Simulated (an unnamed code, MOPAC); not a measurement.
Dissociation curve of SH (cation, charge +1), lowest singlet found (which spin is the ground state isn't settled by this scan).

Levels of theory: RKS-B3LYP = restricted B3LYP/cc-pVTZ in the unnamed code; AM1, restricted, heats of formation (MOPAC); MRCISD+Q = FIC MRCISD+Q on CASSCF(6,5)/cc-pVTZ, frozen core in the unnamed code; FCI = full CI/cc-pVTZ, frozen core run with the unnamed code.

Energies relative to the lowest point of each curve between 1.12 and 1.63 Å, where full CI is lowest, in kcal/mol:

```
R / Å  RKS-B3LYP    AM1  MRCISD+Q
-----  ---------  -----  --------
0.98        87.6   31.7      87.0
1.06        46.8   14.8      46.1
1.18        14.0    3.0      13.4
1.28         2.7    0.1       2.4
1.33         0.5    0.0       0.4
1.37         0.0    0.4       0.0
1.63        11.5   11.8      12.3
1.73        19.1   19.5      20.1
2.40        68.4   77.9      68.1
2.68        82.4   95.3      80.4
2.97        92.8  107.8      88.3
3.91       107.8  125.0      95.9
```

Question: What does FCI give at the same points?

Answer: 0.98: 87.0; 1.06: 46.1; 1.18: 13.4; 1.28: 2.4; 1.33: 0.4; 1.37: 0.0; 1.63: 12.3; 1.73: 20.1; 2.40: 67.8; 2.68: 80.1; 2.97: 88.3; 3.91: 96.3 (kcal/mol).

The scan ran from 0.98 to 4.60 Å; beyond the distances shown full CI changes its symmetry label. The restricted form behind RKS-B3LYP, AM1 keeps the bonding electrons paired and can't separate into open-shell fragments. Also computed but left out beside FCI, since their determinant holds another spin at the minimum (<S²> over 0.7 above the pure value): UHF, UMP2, UCCSD, UCCSD(T), UKS-PBE, UKS-B3LYP, UKS-B3LYP/6-31G*, UHF/3-21G, UHF/LANL2DZ, UKS-LDA (SVWN5)/6-31G*.
